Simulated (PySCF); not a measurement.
H₈Al₂N₂O₄, singlet, at a GFN2-xTB geometry (such geometries of metal compounds can be far from the true shape) (in this run its highest filled SCF level lies above zero, so its values depend strongly on the basis, on diffuse functions most of all); BLYP/STO-3G run with PySCF.

Input for PySCF:
```python
from pyscf import gto, scf, dft

mol = gto.M(
    atom='''
Al    1.36196461   -0.00488473   -0.04198083
Al   -1.36693823   -0.00850440    0.01731256
N    -0.00283699    1.39119587    0.06100261
H    -0.02111642    2.04014381   -0.71748061
H     0.01536979    1.94741245    0.90823164
O     2.16104546   -0.06305349    1.39669548
H     2.59543905   -0.08984702    2.23184047
O     2.07246504    0.05678424   -1.52625376
H     2.43670634    0.09310280   -2.39395868
N    -0.00159505   -1.40587905   -0.05910279
H    -0.01806094   -1.98486563   -0.89104768
H     0.01563165   -2.03369887    0.73660475
O    -2.10070110   -0.07433197    1.49004534
H    -2.50307749   -0.11118945    2.34069957
O    -2.14406556    0.05650721   -1.43308590
H    -2.54077975    0.10535261   -2.28581385
''',
    basis='sto-3g',
    verbose=4,
)

mf = dft.RKS(mol)
mf.xc = 'blyp'
mf.kernel()
```

It wrote (shortened):

```
PySCF version 2.14.0

[INPUT] verbose = 4
[INPUT] num. atoms = 16
[INPUT] num. electrons = 80
[INPUT] charge = 0
[INPUT] spin (= nelec alpha-beta = 2S) = 0
[INPUT] symmetry False subgroup None
[INPUT] Mole.unit = angstrom
[INPUT] Symbol           X                Y                Z      unit          X                Y                Z       unit  Magmom
[...]
nuclear repulsion = 583.933142366993
number of shells = 36
number of NR pGTOs = 168
number of NR cGTOs = 56
basis = sto-3g
ecp = {}

******** <class 'pyscf.dft.rks.RKS'> ********
method = RKS
initial guess = minao
damping factor = 0
level_shift factor = 0
DIIS = <class 'pyscf.scf.diis.CDIIS'>
diis_start_cycle = 1
diis_space = 8
diis_damp = 0
SCF conv_tol = 1e-09
SCF conv_tol_grad = None
SCF max_cycles = 50
direct_scf = True
direct_scf_tol = 1e-13
XC library pyscf.dft.libxc version 7.1.2
    S. Lehtola, C. Steigemann, M. J. T. Oliveira, and M. A. L. Marques,  SoftwareX 7, 1–5 (2018)
XC functionals = blyp
    A. D. Becke,  Phys. Rev. A 38, 3098 (1988)
    C. Lee, W. Yang, and R. G. Parr,  Phys. Rev. B 37, 785 (1988)
    B. Miehlich, A. Savin, H. Stoll, and H. Preuss,  Chem. Phys. Lett. 157, 200 (1989)
radial grids:
    Treutler-Ahlrichs [JCP 102, 346 (1995); DOI:10.1063/1.469408] (M4) radial grids

becke partition: Becke, JCP 88, 2547 (1988); DOI:10.1063/1.454033
pruning grids: <function nwchem_prune>
grids dens level: 3
symmetrized grids: False
atomic radii adjust function: <function treutler_atomic_radii_adjust>
small_rho_cutoff = 0
Set gradient conv threshold to 3.16228e-05
Initial guess from minao.
tot grids = 200960
init E= -889.391663103334
[...]
cycle= 1 E= -887.850741213775  delta_E= 1.54  |g|= 1.37  |ddm|= 4.98
[...]
cycle= 2 E= -887.650878587732  delta_E=  0.2  |g|= 1.66  |ddm|= 4.15
[...]
cycle= 3 E= -888.467652306065  delta_E= -0.817  |g|= 0.234  |ddm|= 2.52
[...]
cycle= 4 E= -888.484362246372  delta_E= -0.0167  |g|= 0.0891  |ddm|= 0.485
[...]
cycle= 5 E= -888.486630438487  delta_E= -0.00227  |g|= 0.0152  |ddm|= 0.132
[...]
cycle= 6 E= -888.48671729626  delta_E= -8.69e-05  |g|= 0.00127  |ddm|= 0.0254
[...]
cycle= 7 E= -888.486717927454  delta_E= -6.31e-07  |g|= 0.000225  |ddm|= 0.00263
[...]
cycle= 8 E= -888.486717942782  delta_E= -1.53e-08  |g|= 7.22e-05  |ddm|= 0.000472
[...]
cycle= 9 E= -888.486717944545  delta_E= -1.76e-09  |g|= 3.75e-06  |ddm|= 0.000122
[...]
cycle= 10 E= -888.486717944554  delta_E= -8.64e-12  |g|= 1.69e-06  |ddm|= 1.05e-05
[...]
Extra cycle  E= -888.486717944549  delta_E= 4.32e-12  |g|= 2.48e-06  |ddm|= 6.33e-06
converged SCF energy = -888.486717944549
```
